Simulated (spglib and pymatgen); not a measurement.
Simulated powder pattern, Cu Kα1, λ = 1.54056 Å (kinematic, ideal powder, no thermal factors, no anomalous dispersion; the 14 strongest lines at most, above 1 %, up to 2θ = 90°):

| 2θ (°) | I/Imax (%) |
|---|---|
| 22.85 | 31 |
| 22.93 | 46 |
| 29.67 | 48 |
| 32.59 | 100 |
| 37.67 | 26 |
| 40.22 | 32 |
| 40.27 | 27 |
| 44.56 | 17 |
| 46.84 | 17 |
| 52.73 | 15 |
| 56.32 | 21 |
| 61.61 | 15 |
| 63.41 | 20 |
| 64.81 | 14 |

Task: Which structure gives this pattern?
A) PrMgSn, I4/mmm (No. 139), a = b = 4.5291 Å, c = 16.2971 Å, α = β = γ = 90.00°
B) PrMgTl, P-62m (No. 189), a = b = 7.7515 Å, c = 4.7715 Å, α = β = 90.00°, γ = 120.00°
C) LaMgTl, P-62m (No. 189), a = b = 7.8354 Å, c = 4.8355 Å, α = β = 90.00°, γ = 120.00°
D) SmMgTl, P-62m (No. 189), a = b = 7.6324 Å, c = 4.6868 Å, α = β = 90.00°, γ = 120.00°

Result: B, PrMgTl, P-62m (No. 189), a = b = 7.7515 Å, c = 4.7715 Å, α = β = 90.00°, γ = 120.00°

Other candidates: PrMgSn, DFT-relaxed, Materials Project mp-1071863; SmMgTl, DFT-relaxed, Materials Project mp-11987; LaMgTl, DFT-relaxed, Materials Project mp-11985.

The structure is the DFT-relaxed one (GGA, GGA+U or r2SCAN) of Materials Project entry mp-1205937. Worked out with spglib and pymatgen to 0.01 Å.
